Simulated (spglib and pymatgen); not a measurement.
# KLaCuTe4 in P4/nmm

Space group P4/nmm, origin choice 1 (No. 129); a = b = 4.4922 Å, c = 21.2625 Å, α = β = γ = 90.00°

| atom | site | symmetry | x | y | z |
|---|---|---|---|---|---|
| K | 2c | 4mm | 0.0000 | 0.5000 | 0.1380 |
| La | 2c | 4mm | 0.5000 | 0.0000 | 0.3977 |
| Cu | 2a | -4m2 | 0.0000 | 0.0000 | 0.0000 |
| Te | 4f | 2mm. | 0.0000 | 0.0000 | 0.2779 |
| Te | 2c | 4mm | 0.0000 | 0.5000 | 0.4418 |
| Te | 2c | 4mm | 0.5000 | 0.0000 | 0.0700 |

Describe the stacking of atomic layers parallel to (110) and the surface mesh of an ideal cut.

Surface mesh 6.353 Å × 21.263 Å, angle 90.0°, area 135.08 Å². The stacking repeats (up to a lateral shift) every 3.176 Å. Layers (atoms within 0.1 Å grouped), per mesh:

```
layer  height (Å)       atoms  gap to next (Å)
-----  ----------  ----------  ---------------
1            0.00  K2 La2 Te4             1.59
2            1.59     Cu2 Te4             1.59
```

Structure: Materials Project mp-1211368, relaxed with DFT. By spglib and pymatgen, symprec 0.01 Å.
